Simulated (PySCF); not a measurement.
Gas-phase reaction: 2 Ag₂ + 2 CF₄ ⇌ 4 AgF + C₂F₄

Energies from PySCF, thermal terms from the rigid-rotor harmonic-oscillator model, ideal gas at 1 bar. † marks an energy on the PBE0/def2-TZVP geometry and frequencies; other levels use their own. MP2 freezes the core. All species are closed-shell singlets. Ag: scalar-relativistic def2 core potential, no spin-orbit coupling. MP2 isn't extrapolated to the basis-set limit.

PBE/def2-SVP gives ΔH°(298 K) = 614 kJ.

**Question.** What do ωB97X-V/def2-TZVP†, LDA/def2-TZVP†, MP2/def2-TZVPP† give?

**Answer.** ωB97X-V/def2-TZVP†: 472 kJ; LDA/def2-TZVP†: 674 kJ; MP2/def2-TZVPP†: 575 kJ. For scale, ΔH°(298 K) is 614 kJ at this level, 495 kJ at ωB97M-V/def2-TZVP†, and runs from 321 to 674 kJ over the 18 levels computed († marks an energy on the PBE0/def2-TZVP geometry).
